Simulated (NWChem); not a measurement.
```csv
,SMILES,formula,geometry optimised at
A,C[S][Mg][SH],CH4MgS2,PBE0/def2-SVP
B,[Se](SC)S,CH4S2Se,PBE0/def2-SVP
C,[F][Cs],CsF,PBE0-D3(BJ)/def2-TZVP
D,C[SiH2]O,CH6OSi,PBE0/def2-SVP
```

Question: Rank by vertical ionisation energy (ΔSCF), lowest first, as NWChem gives it at PBE/def2-SVP; def2 core potentials past Kr. Flexible species stand in one conformer each, which need not be the lowest.

Answer: A (8.29 eV), B (8.57 eV), C (9.50 eV), D (10.17 eV)
